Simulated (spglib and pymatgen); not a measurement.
**Rb2NaNdCl6: one structure**

A powder of Rb$_{2}$NaNdCl$_{6}$ is cubic.

Simulated powder pattern, Cu Kα, λ = 1.54184 Å (kinematic, ideal powder, no thermal factors, no anomalous dispersion; the 18 strongest lines at most, above 1 %, up to 2θ = 90°):

```tsv
2θ (°)	I/Imax (%)
13.96	43
22.90	100
26.92	26
28.14	30
32.60	90
35.62	12
40.22	48
42.77	11
46.78	61
49.06	11
52.70	22
55.48	9.9
58.18	20
63.36	25
68.31	9.3
73.09	12
77.76	26
86.88	20
```

**Question.** Assign Miller indices and find the cell.

**Answer.** With 1/d² = (h² + k² + l²)/a², the values of sin²θ stand in the ratios 3 : 8 : 11 : 12 : 16 : 19 : 24 : 27 : 32 : 35 : 40 : 44 : 48 : 56 : 64 : 72 : 80 : 96. Centring F, a = b = c = 10.986 Å, α = β = γ = 90.00°. Lines: 13.96° (111), 22.90° (220), 26.92° (311), 28.14° (222), 32.60° (400), 35.62° (331), 40.22° (422), 42.77° (511)+(333), 46.78° (440), 49.06° (531), 52.70° (620), 55.48° (622), 58.18° (444), 63.36° (642), 68.31° (800), 73.09° (822)+(660), 77.76° (840), 86.88° (844). The structure behind the pattern has space group Fm-3m (No. 225); the lines alone need not fix it.

The structure is the DFT-relaxed one (GGA, GGA+U or r2SCAN) of Materials Project entry mp-1110702. Worked out with spglib and pymatgen to 0.01 Å.
